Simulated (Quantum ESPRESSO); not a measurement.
```
KTaO2S
1.0
    4.04360     0.00000     0.00000
    0.00000     4.90666     0.00000
    0.00000     0.00000     4.04360
K Ta S O
1 1 1 2
Direct
  0.50000   0.50000   0.50000
  0.00000   0.00000   0.00000
  0.00000   0.50000   0.00000
  0.50000   0.00000   0.00000
  0.00000   0.00000   0.50000
```
The cell was made here from a computed Materials Project entry: one of 3 O replaced by S, cell and atoms relaxed (PBE without dispersion, pw.x of a modified build of Quantum ESPRESSO, symmetry kept). The parent is KTaO3 in Pm-3m. The swapped cell is a model, not a known phase. Stability against distortions was not tested. The run has no spin polarisation.

A lattice sum over point charges, one formal value an element (K +1, Ta +5, O -2, S -2), with no Sternheimer factor, costs far less than a self-consistent run. Taken along the main axis of each site's self-consistent tensor, it gives:

```
site            V along that axis, point charges (a.u.)
--------------  ---------------------------------------
K (atom 1)                                        0.015
Ta (atom 2)                                       0.056
S (atom 3)                                        0.126
O (atoms 4, 5)                                   -0.156
```

Q: How do the values of PBE PAW (JTH datasets; density from pw.x of Quantum ESPRESSO, gradients reconstructed from it by a script) compare?

A: 
```csv
site,"Vzz, PAW (a.u.)",PAW over point charges
K,0.319,21
Ta,3.518,63
S,0.824,6.5
O,-0.327,2.1
```
  Cores are frozen. Against all-electron runs on small test molecules, this scheme's |Vzz| missed by +10 % on K, −3 % on S, −2 to +6 % on O. Ta had no test against all-electron runs. Spin–orbit coupling is left out, a limit on Ta.
